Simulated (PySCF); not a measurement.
Gas-phase reaction: 3 SiH4 ⇌ c-Si3H6 + 3 H2

Energies from PySCF, thermal terms from the rigid-rotor harmonic-oscillator model, ideal gas at 1 bar. † marks an energy on the PBE0/def2-TZVP geometry and frequencies. MP2 and CCSD(T) freeze the core. All species are closed-shell singlets. c-Si3H6: computed as isolated molecules; such fragments, hydroxides, amides, oligomers or adducts are transient or little studied in the gas. MP2 isn't extrapolated to the basis-set limit. CCSD(T) isn't extrapolated to the basis-set limit.

MP2/def2-SVP† gives ΔH°(298 K) = 205 kJ.

### Question
What do M06-2X/def2-TZVP†, HF/def2-TZVP†, CCSD(T)/def2-TZVPP† give?

### Answer
M06-2X/def2-TZVP†: 168 kJ; HF/def2-TZVP†: 271 kJ; CCSD(T)/def2-TZVPP†: 182 kJ. For scale, ΔH°(298 K) is 205 kJ at this level, 186 kJ at ωB97M-V/def2-TZVP†, and runs from 134 to 495 kJ over the 20 levels computed.
